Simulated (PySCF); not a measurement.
C2H7GaO. Atoms are numbered in the order given.

```xyz
11

Ga    -0.3596    -0.6307     0.0000
H     -1.3748    -1.8223     0.0000
C     -0.6786     1.3295     0.0000
C      0.5958     2.1810     0.0000
H     -1.3084     1.5608    -0.8775
H     -1.3084     1.5608     0.8775
H      1.2205     1.9828     0.8870
H      1.2205     1.9828    -0.8870
H      0.3716     3.2614     0.0000
O      1.3515    -1.1938     0.0000
H      2.0101    -0.4874     0.0000
```
Charge 0, spin multiplicity 1.

Coordinates come from a B3LYP-D3(BJ)/def2-SVP optimisation. The structure was generated by enumeration; whether it is a known compound was not checked. Other conformers were not sampled.

All values below come from B3LYP/def2-TZVP (PySCF).

Isolated molecule, no solvent.

Computed frontier levels, gap, dipole moment and polarisability:
```
Property                                                                                                        Value
---------------------------------------------------------------------------------------------  ----------------------
highest occupied level                                                                                       -7.44 eV
lowest empty level                                                                                           -1.00 eV
orbital gap                                                                                                   6.44 eV
dipole moment                                                                                                  2.32 D
quadrupole, principal values (traceless, Buckingham form, about the centre of nuclear charge)   -7.56, 2.75, 4.82 D·Å
mean static polarisability                                                                       56.6 bohr³ (8.38 Å³)
polarisability, principal values                                                               44.5, 56.9, 68.3 bohr³
```
